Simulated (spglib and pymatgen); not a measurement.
Space group P-1 (No. 2); a = b = 3.263 Å, c = 11.254 Å, α = 83.41°, β = 88.12°, γ = 60.00°

```
atom  site  symmetry       x       y       z
----  ----  --------  ------  ------  ------
V       1f        -1  0.5000  0.0000  0.5000
S       2i         1  0.1522  0.7243  0.3724
```

List all atoms of the conventional cell.

3 atoms, in fractional coordinates:

```csv
atom,x,y,z
V,0.5000,0.0000,0.5000
S,0.1522,0.7243,0.3724
S,0.8478,0.2757,0.6276
```

Coordinates from mp-1178763 of the Materials Project (computed, not measured). By spglib and pymatgen, symprec 0.01 Å.
